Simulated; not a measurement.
H$_{5}$Ge$_{2}$, doublet, at a GFN2-xTB geometry; PBE0/STO-3G run with an electronic-structure code.

The program was given this input:
Input for the program:
```yaml
crystal:
  periodic: [false, false, false]
  atoms:
    - {symbol: Ge, position_ang: [1.23258525, 0.09637649, 0.18776274]}
    - {symbol: Ge, position_ang: [-1.17416721, -0.06661367, -0.13067655]}
    - {symbol: H, position_ang: [1.74738047, 0.69260219, -1.16266780]}
    - {symbol: H, position_ang: [1.74929896, -1.35567231, -0.07498030]}
    - {symbol: H, position_ang: [-1.89411738, -0.70056848, 1.03398933]}
    - {symbol: H, position_ang: [-1.84520912, 1.27552802, -0.28867929]}
    - {symbol: H, position_ang: [-1.62673007, -0.86429961, -1.33441975]}
basis:
  gaussian:
    orbitals: STO-3G
hamiltonian:
  xc: pbe0
magnetization: {spin_polarized: true, initial_magnetization: 1}
```

The log (banner, timings and long lists left out):

```
Functional definition: PBE0
429 factors; integrals over basis functions are off by at most 2.1e-5 eV
mean field evaluation 1: about -111791.7603 eV, gradient 3.1e1 eV
mean field evaluation 2: about -111797.6054 eV, gradient 2.3e1 eV
mean field evaluation 4: about -111801.6408 eV, gradient 2.3e0 eV
mean field evaluation 8: about -111801.6711 eV, gradient 6.9e-2 eV
mean field evaluation 16: about -111801.6717 eV, gradient 2.2e-4 eV
mean field -111801.67167630 eV, -4108.6356522092 hartree, gradient 6.4e-5 eV, S^2 0.751386; 4 other end points of the search recorded, 0 dependent functions left out
reference -111801.67169155 eV, -4108.6356527696 hartree; 35, 34 occupied and 6, 7 virtual orbitals, 429 factors
Total energy: -111801.67169155 eV, -4108.6356527696 hartree
```
